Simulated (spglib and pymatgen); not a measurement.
# As2Pb4S6ICl in Pmn2₁

Space group Pmn2₁ (No. 31); a = 6.799 Å, b = 11.776 Å, c = 9.717 Å, α = 90.00°, β = 90.00°, γ = 90.00°

```
atom  site  symmetry       x       y       z
----  ----  --------  ------  ------  ------
As      2a       m..  0.0000  0.8308  0.4493
As      2a       m..  0.0000  0.3308  0.0240
Pb      2a       m..  0.5000  0.3717  0.2833
Pb      2a       m..  0.0000  0.1280  0.6885
Pb      2a       m..  0.0000  0.5707  0.2672
Pb      2a       m..  0.0000  0.0828  0.2202
S       4b         1  0.2511  0.0449  0.9034
S       4b         1  0.2467  0.4560  0.0738
S       2a       m..  0.5000  0.1491  0.1819
S       2a       m..  0.0000  0.3517  0.7926
I       2a       m..  0.0000  0.7911  0.0852
Cl      2a       m..  0.0000  0.2833  0.3717
```

The cell is strained by +2 % along [110]; perpendicular directions and fractional coordinates are kept.

Task: What space group results, and how do the sites split?

Result: Monoclinic, point group 2 (order 2, from 4), Pearson symbol mP28. Geometry alone; nothing is said of energy. Sites in one of the equivalent settings:

Space group P2₁ (No. 4); a = 6.8333 Å, b = 9.7173 Å, c = 11.9530 Å, α = γ = 90.00°, β = 90.98°

```csv
atom,site,symmetry,x,y,z
As,2a,1,0.7500,0.4493,0.1692
As,2a,1,0.2500,0.5240,0.3308
Pb,2a,1,0.2500,0.2833,0.6283
Pb,2a,1,0.2500,0.1885,0.1280
Pb,2a,1,0.7500,0.2672,0.4293
Pb,2a,1,0.2500,0.7202,0.0828
S,2a,1,0.5011,0.4034,0.0449
S,2a,1,0.9989,0.4034,0.0449
S,2a,1,0.0033,0.5738,0.4560
S,2a,1,0.5033,0.0738,0.5440
S,2a,1,0.2500,0.1819,0.8509
S,2a,1,0.2500,0.2926,0.3517
I,2a,1,0.7500,0.0852,0.2089
Cl,2a,1,0.2500,0.8717,0.2833
```

Coordinates from mp-561299 of the Materials Project (computed, not measured). Worked out with spglib and pymatgen to 0.01 Å.
